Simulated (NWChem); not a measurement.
Species: CH₄Cl₂OSi; SMILES CO[SiH](Cl)Cl

```xyz
9

Si    -0.0859    -0.1157     0.4614
Cl     1.7949     0.5099    -0.1385
Cl    -0.4187    -2.0388    -0.1733
O     -1.2486     0.8099    -0.2182
C     -1.3325     2.2351    -0.1527
H     -0.1042    -0.0897     1.9360
H     -2.2384     2.5310    -0.6861
H     -1.4014     2.5810     0.8858
H     -0.4639     2.6990    -0.6326
```
Atoms are numbered in this order, from 1.

Results from NWChem. Pople sets run with spherical d functions. Medium grid unless said otherwise, to which SCAN and Minnesota functionals are sensitive. Structure relaxed at the B3LYP/6-31G* (spherical d) level. Hybrids' shares of exact exchange are those that their runs print; pure functionals count as 0. The functionals differ in more than this share.

| row | share of exact exchange | orbital gap (eV) |
|---|---|---|
| PBE/6-31G* | 0.00 | 6.78 |
| PW91/6-31G* | 0.00 | 6.79 |
| TPSSh/6-31G* | 0.10 | 8.20 |
| B3LYP/6-31G* | 0.20 | 8.89 |
| B97-2/6-31G* | 0.21 | 9.10 |
| MN15/6-31G* | 0.44 | 10.84 |
| BHandHLYP/6-31G* | 0.50 | withheld |
| M05-2X/6-31G* | 0.56 | 12.00 |

### Question
Fit a straight line of the last column on the one before it, predict the withheld value, and compare with the run.

### Answer

1. Means of the 7 shown rows: x = 0.216, y = 8.943. Slope Σ(x − x̄)(y − ȳ)/Σ(x − x̄)² = 2.495/0.2756 = 9.053; intercept 6.990.
2. The shown rows scatter about the line by 0.189 (root mean square); the largest residual is +0.30, at TPSSh/6-31G*.
3. At x = 0.50 (BHandHLYP/6-31G*; inside the shown range) the line gives 11.52.
4. The run gives 11.94, +0.42 from the line, 2.2 times the scatter.
